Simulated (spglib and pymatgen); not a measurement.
## GdCoC₂: a form to analyse

```
CELL_PARAMETERS angstrom
      3.64299     0.00000     0.00000
      0.00000     2.24189     3.00195
      0.00000    -2.24189     3.00195
ATOMIC_POSITIONS crystal
  Gd 0.00000 0.00388 0.00388
  Co 0.50000 0.38828 0.38828
  C  0.50000 0.84969 0.54313
  C  0.50000 0.54313 0.84969
```

### Question
Give the reciprocal lattice vectors (with 2π) and the volume of the Brillouin zone.

### Answer
rows in 1/Å:
```
 1.7247   0.0000   0.0000
 0.0000   1.4013   1.0465
 0.0000  -1.4013   1.0465
```

Zone volume 5.059 Å⁻³.

### Question
How many irreducible k-points remain of a Γ-centred 6×6×6 mesh, with time reversal?

### Answer
52 of 216.

The structure is the DFT-relaxed one (GGA, GGA+U or r2SCAN) of Materials Project entry mp-1018146. (spglib and pymatgen; tolerance 0.01 Å.)
